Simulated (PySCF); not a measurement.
Gas-phase reaction: N₂H₂ + SiH → H₂SiNH + N

Method: PySCF energies (xtb for GFN2) plus ideal-gas RRHO corrections (1 bar). † marks an energy on the PBE0/def2-TZVP geometry and frequencies; other levels use their own. 6-31G* has spherical d functions here. Open shells (unrestricted): SiH (multiplicity 2), N (multiplicity 4); the rest are closed-shell singlets. GFN2 has no spin-polarisation term. Spin-orbit splitting is ignored; it lowers the true energy and changes the entropy of SiH. H₂SiNH: computed as isolated molecules; such fragments, hydroxides, amides, oligomers or adducts are transient or little studied in the gas.

r2SCAN/def2-TZVP† gives ΔH°(298 K) = 44 kJ.

What do GFN2-xTB, HF/6-31G*, ωB97M-V/def2-TZVP† give?

GFN2-xTB: 244 kJ; HF/6-31G*: -98 kJ; ωB97M-V/def2-TZVP†: 77 kJ. For scale, ΔH°(298 K) is 44 kJ at this level, 77 kJ at ωB97M-V/def2-TZVP†, and runs from -109 to 244 kJ over the 20 levels computed.
